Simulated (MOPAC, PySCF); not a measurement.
C2H4O2S, SMILES `COC(=O)S` (C–O–C–S torsion 180°, O–C–S–H torsion 0°), neutral singlet in the gas phase. 

Z-matrix (Å, degrees):
```
O
C 1 1.3398
O 2 1.1983 1 125.76
C 1 1.4405 2 115.35 3 -0.10
H 4 1.0856 1 105.27 2 179.78
H 4 1.0888 5 110.79 1 119.18
H 4 1.0888 5 110.78 6 121.66
S 2 1.7858 3 126.14 1 179.93
H 8 1.3418 2 93.13 3 0.05
```
Charge 0, multiplicity 1.

All levels are single points at this geometry (B3LYP-D3(BJ)/def2-TZVP); Pople sets use spherical d functions. Orbital energies aren't observables, and empty levels follow the basis.

```tsv
level	HOMO (eV)	LUMO (eV)	gap (eV)	dipole (D)	vertical IE, Delta-SCF (eV)
B3LYP-D3(BJ)/def2-TZVP in PySCF	-7.62	-0.17	7.46	1.23	10.22
PBE-D3(BJ)/def2-TZVP in PySCF	-6.58	-0.99	5.59	1.22	–
B3LYP/3-21G in PySCF	-7.42	0.36	7.78	1.38	–
B3LYP/6-311+G** in PySCF	-7.67	-0.28	7.38	1.19	–
BP86/6-31G* in PySCF	-6.48	-0.70	5.79	1.23	–
PM6 in MOPAC	-10.05	-0.82	9.23	0.99	–
```
